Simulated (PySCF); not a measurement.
Gas-phase reaction: Sb(CH3)3 → SbH3 + C3H6 (propylene)

Computed with PySCF (xtb for GFN2) and rigid-rotor harmonic-oscillator thermochemistry at 1 bar. † marks an energy on the PBE0/def2-TZVP geometry and frequencies; other levels use their own. MP2 freezes the core. All species are closed-shell singlets. Sb: scalar-relativistic def2 core potential, no spin-orbit coupling. MP2 isn't extrapolated to the basis-set limit; its ΔH°(298 K) is 111.4 kJ in def2-SVP and 156.2 kJ in def2-TZVPP. The harmonic model lacks anharmonicity and excited electronic states, which grow with temperature; levels with a mode under 35 cm⁻¹ are left out. Internal rotation in C3H6 (propylene) is treated as a harmonic vibration of one conformer, which makes the entropy rough. Soft modes under 120 cm⁻¹ make the harmonic entropy rough for Sb(CH3)3.

ΔH° and ΔS° at 298 K: GFN2-xTB 86 kJ, 136 J/K; HF/def2-TZVP† 83 kJ, 140 J/K; M06-2X/def2-TZVP† 143 kJ, 140 J/K; MP2/def2-TZVPP† 156 kJ, 140 J/K; PBE/def2-TZVP† 120 kJ, 140 J/K.

Question: With the heat capacities included, give log10 K (1 bar) at 500, 600, 800, 1800, 2500 K from GFN2-xTB, HF/def2-TZVP†, M06-2X/def2-TZVP†, MP2/def2-TZVPP†, PBE/def2-TZVP†.

Answer: 
```tsv
T (K)	GFN2-xTB	HF/def2-TZVP†	M06-2X/def2-TZVP†	MP2/def2-TZVPP†	PBE/def2-TZVP†
500	-2.0	-1.5	-7.8	-9.1	-5.4
600	-0.5	-0.1	-5.3	-6.5	-3.3
800	1.2	1.6	-2.3	-3.2	-0.8
1800	4.1	4.2	2.5	2.1	3.2
2500	4.6	4.7	3.5	3.2	4.0
```
